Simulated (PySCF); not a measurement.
Br$_{4}$Ge (SMILES [Br][Ge]([Br])([Br])[Br]), singlet, geometry from GFN2-xTB. Base run: PySCF with DF-B3LYP/def2-SV(P).

Here is a job for PySCF.
```python
from pyscf import gto, scf, dft

mol = gto.Mole()
mol.atom = '''
    Br    2.023721   -0.889412    0.801768
    Ge    0.000000    0.000000   -0.000000
    Br   -1.158736   -1.652256   -1.206943
    Br   -1.315733    0.713429    1.813614
    Br    0.450748    1.828238   -1.408439
'''
mol.basis = 'def2-sv(p)'
mol.charge = 0
mol.spin = 0
mol.verbose = 4
mol.max_memory = 1800
mol.build()

mf = dft.RKS(mol)
mf.xc = 'b3lyp'
mf = mf.density_fit(auxbasis='def2-universal-jkfit')
mf.kernel()
```

The job was repeated with other settings on one machine. Differences are taken from the largest basis of the def2 family in the series, which isn't the basis-set limit (def2-QZVP: -12374.216470 Eh). The cheapest run took very roughly 14 core-seconds.

```csv
setting,basis functions,"cost, times the cheapest (rough)",difference in total energy (mEh)
def2-SVP,160,1,1779.81
def2-TZVPP,240,3,260.89
def2-QZVP,375,5,reference
```

Times come from a shared machine, hold the start-up and are rough. Total energies converge more slowly with the basis than energy differences do.
